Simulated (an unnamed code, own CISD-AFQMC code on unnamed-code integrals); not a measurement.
CH4BN, SMILES `B[C]N` (excited triplet) (charge 0, multiplicity 3). This triplet is an excited state, 1.53 eV above the relaxed singlet at the level frozen-core CCSD(T)/cc-pVTZ // PBE0-D3(BJ)/def2-TZVP (unnamed code).

Cartesian coordinates (Å):
SMILES: B[C]N
```xyz
7

B      1.3024     0.0464     0.3799
C     -0.0326    -0.4965     0.0441
N     -1.3026    -0.1386     0.0571
H      1.3575     1.1714     0.8132
H      2.2954    -0.6002     0.2301
H     -2.0318    -0.7605    -0.2498
H     -1.5883     0.7780     0.3776
```
Charge 0, spin multiplicity 3.

Frozen-core correlation energies in cc-pVDZ at a geometry from PBE0-D3(BJ)/def2-TZVP, on an HF energy of -119.24550 Ha (<S^2> = 2.01). Wave-function levels are from the unnamed code, the walk from an own CISD-AFQMC code on the unnamed code integrals (time step 0.005/Ha, trial state from CCSD amplitudes, largest double 0.04).

```tsv
level	correlation energy (mHa)
MP2	-345.6
CCSD	-386.1
CCSD(T)	-397.2
```

Question: What correlation energy does phaseless AFQMC give, and where does it lie among these levels?

Answer: -398.8 ± 0.3 mHa (one standard error). AFQMC minus each level: MP2 -53.1 mHa, CCSD -12.6 mHa, CCSD(T) -1.6 mHa.
